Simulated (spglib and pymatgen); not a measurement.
Space group Cmcm (No. 63); a = 11.3150 Å, b = 9.2672 Å, c = 11.5054 Å, α = β = γ = 90.00°

| atom | site | symmetry | x | y | z |
|---|---|---|---|---|---|
| Ba | 4c | m2m | 0.0000 | 0.1400 | 0.2500 |
| Ba | 8e | 2.. | 0.2934 | 0.0000 | 0.0000 |
| Pb | 8g | ..m | 0.3016 | 0.2867 | 0.2500 |
| Pb | 8f | m.. | 0.0000 | 0.1963 | 0.5557 |
| Pb | 4c | m2m | 0.0000 | 0.5445 | 0.2500 |

Problem. Compute the powder pattern for Cu Kα radiation (λ = 1.54184 Å).

Solution. Simulated powder pattern, Cu Kα, λ = 1.54184 Å (kinematic, ideal powder, no thermal factors, no anomalous dispersion; the 30 strongest lines at most, above 1 %, up to 2θ = 90°):

```
2θ (°)  d (Å)  I/Imax (%)          hkl
------  -----  ----------  -----------
14.56   6.085          27        (111)
19.15   4.634         6.0        (020)
26.04   3.422          14        (221)
26.35   3.382          10        (113)
26.67   3.343         9.0        (311)
29.36   3.042         100        (222)
29.92   2.986          27        (312)
29.99   2.980          32        (130)
31.09   2.876          30        (004)
31.63   2.829          24        (400)
34.24   2.619          30        (223)
34.74   2.583          39        (313)
39.68   2.271         9.8        (041)
41.20   2.191          11        (115)
41.83   2.159          11        (511)
43.74   2.070         8.9        (134)
44.33   2.043         6.7        (423)
44.68   2.028          11        (333)
44.95   2.017         7.8        (404)
48.26   1.886         6.5        (600)
48.65   1.871         6.8        (243)
49.96   1.826          18        (530)
56.35   1.633         7.4        (045)
57.69   1.598          15        (352)
58.02   1.590          13  (515)+(623)
60.02   1.541          11        (534)
63.23   1.471         6.7        (713)
67.43   1.389         6.5        (263)
71.67   1.317         7.3        (822)
80.61   1.192         6.2        (752)
```

Coordinates from mp-630923 of the Materials Project (computed, not measured). Analysis: spglib and pymatgen, 0.01 Å.
